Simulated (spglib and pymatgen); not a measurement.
**VCrO₃ structure problem**

Space group R3c, hexagonal axes (No. 161); a = b = 5.0300 Å, c = 13.6500 Å, α = β = 90.00°, γ = 120.00°

| atom | site | symmetry | x | y | z |
|---|---|---|---|---|---|
| V | 6a | 3. | 0.0000 | 0.0000 | 0.1487 |
| Cr | 6a | 3. | 0.0000 | 0.0000 | 0.3499 |
| O | 18b | 1 | 0.3640 | 0.0269 | 0.0838 |

Problem. Which lines does a powder of this crystal give with Cu Kα radiation (λ = 1.54184 Å)?

Solution. Simulated powder pattern, Cu Kα, λ = 1.54184 Å (kinematic, ideal powder, no thermal factors, no anomalous dispersion; the 30 strongest lines at most, above 1 %, up to 2θ = 90°):

```
2θ (°)  d (Å)  I/Imax (%)                    hkl
------  -----  ----------  ---------------------
24.24   3.672          52             (0 1 -1 2)
33.35   2.686         100             (1 0 -1 4)
35.70   2.515          83             (1 1 -2 0)
39.62   2.275         3.7                 (0006)
41.00   2.201          28             (1 1 -2 3)
43.62   2.075         3.7             (2 0 -2 2)
49.66   1.836          41             (0 2 -2 4)
54.38   1.687          75             (1 1 -2 6)
57.59   1.601         4.4             (1 2 -3 2)
58.06   1.589         4.4             (0 1 -1 8)
62.65   1.483          33             (2 1 -3 4)
64.14   1.452          39             (3 0 -3 0)
70.05   1.343         1.2             (2 0 -2 8)
72.58   1.303          15            (1 0 -1 10)
72.82   1.299         2.9             (1 1 -2 9)
75.62   1.257         8.5             (2 2 -4 0)
78.08   1.224         4.7  (0 3 -3 6)+(3 0 -3 6)
78.99   1.212         1.7             (2 2 -4 3)
80.78   1.190         3.1             (3 1 -4 2)
81.19   1.185         1.9             (1 2 -3 8)
83.60   1.157         8.0            (0 2 -2 10)
85.20   1.139         9.4             (1 3 -4 4)
85.33   1.138         1.2             (0 0 0 12)
88.93   1.101          15             (2 2 -4 6)
```

Structure: Materials Project mp-1216392, relaxed with DFT. Worked out with spglib and pymatgen to 0.01 Å.
